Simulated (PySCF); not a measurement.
Gas-phase reaction: Si₂H₅ + Cl₂ = SiH₂Cl + SiH₃Cl

Method: PySCF energies plus ideal-gas RRHO corrections (1 bar). † marks an energy on the PBE0/def2-TZVP geometry and frequencies; other levels use their own. 6-31G* has spherical d functions here. Open shells (unrestricted): Si₂H₅ (multiplicity 2), SiH₂Cl (multiplicity 2); the rest are closed-shell singlets. Si₂H₅, SiH₂Cl: computed as isolated molecules; such fragments, hydroxides, amides, oligomers or adducts are transient or little studied in the gas.

HF/6-31G* gives ΔH°(298 K) = -373 kJ.

What do PBE/def2-SVP, r2SCAN/def2-TZVP†, PBE0/def2-SVP† give?

PBE/def2-SVP: -313 kJ; r2SCAN/def2-TZVP†: -338 kJ; PBE0/def2-SVP†: -332 kJ. For scale, ΔH°(298 K) is -373 kJ at this level, -341 kJ at ωB97M-V/def2-TZVP†, and runs from -373 to -310 kJ over the 20 levels computed († marks an energy on the PBE0/def2-TZVP geometry).
